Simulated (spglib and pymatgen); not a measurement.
## DyBRh$_{3}$ in Pm-3m

Space group Pm-3m (No. 221); a = b = c = 4.1730 Å, α = β = γ = 90.00°

```json
[
 {"atom": "Dy", "site": "1a", "symmetry": "m-3m", "x": "0.0000", "y": "0.0000", "z": "0.0000"},
 {"atom": "B", "site": "1b", "symmetry": "m-3m", "x": "0.5000", "y": "0.5000", "z": "0.5000"},
 {"atom": "Rh", "site": "3c", "symmetry": "4/mm.m", "x": "0.0000", "y": "0.5000", "z": "0.5000"}
]
```

### Question
Describe the stacking of atomic layers parallel to (111) and the surface mesh of an ideal cut.

### Answer
Surface mesh 5.901 Å × 5.901 Å, angle 120.0°, area 30.16 Å². The stacking repeats (up to a lateral shift) every 2.409 Å. Layers (atoms within 0.1 Å grouped), per mesh:

| layer | height (Å) | atoms | gap to next (Å) |
|---|---|---|---|
| 1 | 0.00 | Rh3 Dy | 1.20 |
| 2 | 1.20 | B | 1.20 |

Coordinates from mp-3183 of the Materials Project (computed, not measured). (spglib and pymatgen; tolerance 0.01 Å.)
